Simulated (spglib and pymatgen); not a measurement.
LuFeGe2: orthorhombic, a = 4.0339 Å, b = 16.8155 Å, c = 4.1407 Å, α = 90.00°, β = 90.00°, γ = 90.00°.

**Question.** Give the spacings of the planes (2 3 -2) and (2 0 -1) and the angle between them.

**Answer.** d(2 3 -2) = 1.399 Å, d(2 0 -1) = 1.813 Å, angle between normals 23.1°; both lie in the zone [-3 -2 -6].

**Question.** Compute d for (0 1 -1) and (2 -1 -1) and their interplanar angle.

**Answer.** d(0 1 -1) = 4.021 Å, d(2 -1 -1) = 1.803 Å, angle between normals 66.6°; both lie in the zone [-1 -1 -1].

**Question.** Give the spacings of the planes (013) and (1 -1 3) and the angle between them.

**Answer.** d(013) = 1.376 Å, d(1 -1 3) = 1.302 Å, angle between normals 21.0°; both lie in the zone [6 3 -1].

The structure is the DFT-relaxed one (GGA, GGA+U or r2SCAN) of Materials Project entry mp-973954. (spglib and pymatgen; tolerance 0.01 Å.)
